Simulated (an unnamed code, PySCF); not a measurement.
The pair A = PH3 (SMILES P) (first 4 atoms), B = CH3Cl (SMILES CCl); geometry from B3LYP-D3(BJ)/def2-TZVP.
(charge 0, multiplicity 1):
```tsv
atom	x (Å)	y (Å)	z (Å)
P	0.0690	0.0443	0.6339
H	-0.5917	1.2965	0.6005
H	0.0882	-0.0937	-0.7787
H	-1.1301	-0.6935	0.7870
C	0.8526	0.1758	4.3957
Cl	-0.8576	0.6169	4.0655
H	1.3303	-0.0383	3.4444
H	1.3301	1.0170	4.8890
H	0.8586	-0.6992	5.0384
```

Rows in 6-31G* carry no dispersion term and start afresh at each structure (6-31G* with six Cartesian d functions). MP2/6-31G* freezes PySCF's default core.

Programs: unnamed code; PySCF for 6-31G* rows.

Total energies (hartree), monomers frozen at their geometry in the pair:

```csv
structure,HF/aug-cc-pV(D+d)Z,PBE/def2-TZVPPD,MP2/6-31G*
AB,-841.6014927,-842.8781395,-841.9085718
A in the pair's basis,-342.4777696,-342.9840672,-342.5522783
B in the pair's basis,-499.1242037,-499.8923334,-499.3551695
A,-342.4776139,-342.9839861,-342.5516579
B,-499.1240376,-499.8922909,-499.3543857
```

Problem. Work out the interaction energy without and with the counterpoise correction, and the superposition error, for each level.

Solution. 
E(AB) − E(A) − E(B), times 627.509 kcal/mol, with the monomers in their own basis and then in the pair's basis:
- HF/aug-cc-pV(D+d)Z: 0.10 uncorrected, 0.30 corrected; the monomers gain 0.20 kcal/mol from borrowed functions
- PBE/def2-TZVPPD: -1.17 uncorrected, -1.09 corrected; the monomers gain 0.08 kcal/mol from borrowed functions
- MP2/6-31G*: -1.59 uncorrected, -0.71 corrected; the monomers gain 0.88 kcal/mol from borrowed functions
